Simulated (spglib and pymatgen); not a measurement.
**LaAl4: one structure**

This cell was written in a non-standard basis with a shifted origin.

```cif
data_Al12La3
_chemical_formula_sum 'Al12 La3'
_space_group_name_H-M_alt 'P 1'
_space_group_IT_number 1
_cell_length_a 10.82130
_cell_length_b 8.87780
_cell_length_c 8.87781
_cell_angle_alpha 102.299
_cell_angle_beta 74.074
_cell_angle_gamma 156.930
loop_
_space_group_symop_operation_xyz
  'x, y, z'
loop_
_atom_site_label
_atom_site_type_symbol
_atom_site_fract_x
_atom_site_fract_y
_atom_site_fract_z
_atom_site_occupancy
Al1 Al 0.16623 0.75985 0.13204 1
Al2 Al 0.00493 0.58073 0.43682 1
Al3 Al 0.34421 0.75212 0.59037 1
Al4 Al 0.83427 0.86541 0.23348 1
Al5 Al 0.50493 0.21765 0.57374 1
Al6 Al 0.33151 0.22676 0.10311 1
Al7 Al 0.00493 0.07808 0.93417 1
Al8 Al 0.17559 0.54805 0.89216 1
Al9 Al 0.50493 0.44755 0.80364 1
Al10 Al 0.66565 0.39500 0.26893 1
Al11 Al 0.67835 0.92044 0.75627 1
Al12 Al 0.84363 0.11465 0.45464 1
La1 La 0.17234 0.16467 0.51853 1
La2 La 0.83752 0.49503 0.85335 1
La3 La 0.50493 0.81661 0.17270 1
```

Q: Find the space group, the conventional cell and the occupied Wyckoff positions.

A: Orthorhombic, point group mm2, Pearson symbol oI30; the primitive cell holds 15 atoms. Sites, in one of the equivalent choices of origin:

Space group Imm2 (No. 44); a = 4.375 Å, b = 13.117 Å, c = 11.138 Å, α = β = γ = 90.00°

| atom | site | symmetry | x | y | z |
|---|---|---|---|---|---|
| La | 2a | mm2 | 0.0000 | 0.0000 | 0.9904 |
| La | 4d | m.. | 0.0000 | 0.3326 | 0.0036 |
| Al | 2a | mm2 | 0.0000 | 0.0000 | 0.3914 |
| Al | 2a | mm2 | 0.0000 | 0.0000 | 0.6213 |
| Al | 2b | mm2 | 0.0000 | 0.5000 | 0.2518 |
| Al | 2b | mm2 | 0.5000 | 0.0000 | 0.2545 |
| Al | 4d | m.. | 0.0000 | 0.1607 | 0.2473 |
| Al | 4d | m.. | 0.0000 | 0.3293 | 0.3805 |
| Al | 4d | m.. | 0.5000 | 0.1613 | 0.1110 |
| Al | 4d | m.. | 0.0000 | 0.1734 | 0.7474 |

Structure: Materials Project mp-1104765, relaxed with DFT. Worked out with spglib and pymatgen to 0.01 Å.
